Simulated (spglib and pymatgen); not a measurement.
```cif
data_Fe4Na12S12
_chemical_formula_sum 'Na12 Fe4 S12'
_space_group_name_H-M_alt 'P21/c'
_space_group_IT_number 14
_space_group_name_Hall '-P 2ybc'
_cell_length_a 7.10380
_cell_length_b 6.83011
_cell_length_c 14.40977
_cell_angle_alpha 90.000
_cell_angle_beta 118.783
_cell_angle_gamma 90.000
loop_
_space_group_symop_operation_xyz
  'x, y, z'
  '-x, -y, -z'
  '-x, y+1/2, -z+1/2'
  'x, -y+1/2, z+1/2'
loop_
_atom_site_label
_atom_site_type_symbol
_atom_site_symmetry_multiplicity
_atom_site_Wyckoff_symbol
_atom_site_fract_x
_atom_site_fract_y
_atom_site_fract_z
_atom_site_occupancy
Na1 Na 4 e 0.27865 0.98629 0.11125 1
Na2 Na 4 e 0.06305 0.02701 0.28560 1
Na3 Na 4 e 0.30969 0.48689 0.09363 1
Fe1 Fe 4 e 0.66649 0.13862 0.08257 1
S1 S 4 e 0.04516 0.74976 0.42353 1
S2 S 4 e 0.65761 0.23180 0.22847 1
S3 S 4 e 0.35309 0.29529 0.42993 1
```

Task: Compute the powder pattern for Mo Kα radiation (λ = 0.71073 Å).

Result: Simulated powder pattern, Mo Kα, λ = 0.71073 Å (kinematic, ideal powder, no thermal factors, no anomalous dispersion; the 30 strongest lines at most, above 1 %, up to 2θ = 45°):

| 2θ (°) | d (Å) | I/Imax (%) | hkl |
|---|---|---|---|
| 6.45 | 6.315 | 29 | (002) |
| 6.54 | 6.226 | 23 | (100) |
| 6.62 | 6.157 | 95 | (-1 0 2) |
| 6.78 | 6.008 | 72 | (011) |
| 8.28 | 4.923 | 42 | (-1 1 1) |
| 8.79 | 4.637 | 75 | (012) |
| 8.86 | 4.601 | 76 | (110) |
| 10.55 | 3.866 | 22 | (-1 1 3) |
| 12.81 | 3.185 | 28 | (-1 1 4) |
| 12.95 | 3.151 | 30 | (-2 1 2) |
| 13.26 | 3.078 | 51 | (-2 0 4)+(-1 2 1) |
| 13.39 | 3.049 | 30 | (-2 1 3) |
| 14.73 | 2.773 | 17 | (121) |
| 15.30 | 2.669 | 28 | (113) |
| 16.11 | 2.537 | 33 | (211) |
| 16.40 | 2.491 | 100 | (122) |
| 16.49 | 2.478 | 62 | (-1 2 4) |
| 16.60 | 2.462 | 60 | (-2 2 2) |
| 17.25 | 2.369 | 18 | (015) |
| 17.44 | 2.344 | 15 | (-2 0 6) |
| 17.88 | 2.287 | 16 | (-2 2 4) |
| 18.25 | 2.241 | 26 | (031) |
| 18.87 | 2.168 | 32 | (-1 3 1) |
| 19.44 | 2.105 | 65 | (006) |
| 19.72 | 2.075 | 66 | (300) |
| 19.94 | 2.052 | 55 | (-3 0 6) |
| 21.21 | 1.931 | 28 | (132) |
| 21.28 | 1.924 | 27 | (-1 3 4) |
| 21.37 | 1.917 | 25 | (-2 3 2) |
| 29.11 | 1.414 | 19 | (037)+(-5 0 4) |

Coordinates from mp-561456 of the Materials Project (computed, not measured). Worked out with spglib and pymatgen to 0.01 Å.
